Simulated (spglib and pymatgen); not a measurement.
**Ba$_{2}$PrRuO$_{6}$ in P2₁/c**

Space group P2₁/c (No. 14); a = 6.073 Å, b = 6.070 Å, c = 10.574 Å, α = 90.00°, β = 124.98°, γ = 90.00°

| atom | site | symmetry | x | y | z |
|---|---|---|---|---|---|
| Ba | 4e | 1 | 0.7493 | 0.0043 | 0.2499 |
| Pr | 2a | -1 | 0.0000 | 0.0000 | 0.0000 |
| Ru | 2d | -1 | 0.5000 | 0.0000 | 0.5000 |
| O | 4e | 1 | 0.2974 | 0.2616 | 0.4939 |
| O | 4e | 1 | 0.7680 | 0.3033 | 0.0067 |
| O | 4e | 1 | 0.7165 | 0.4987 | 0.2299 |

Question: What layers does a cut along (001) meet, and what is the surface unit cell?

Answer: Surface mesh 6.070 Å × 6.073 Å, angle 90.0°, area 36.87 Å². The stacking repeats (up to a lateral shift) every 8.664 Å. Layers (atoms within 0.1 Å grouped), per mesh:

```
layer  height (Å)     atoms  gap to next (Å)
-----  ----------  --------  ---------------
1            0.06  O4 Pr Ru             1.99
2            2.05         O             0.17
3            2.22       Ba2             0.17
4            2.40         O             1.99
5            4.39  O4 Pr Ru             1.99
6            6.38         O             0.17
7            6.56       Ba2             0.17
8            6.73         O             1.99
```

Coordinates from mp-984806 of the Materials Project (computed, not measured). Analysis: spglib and pymatgen, 0.01 Å.
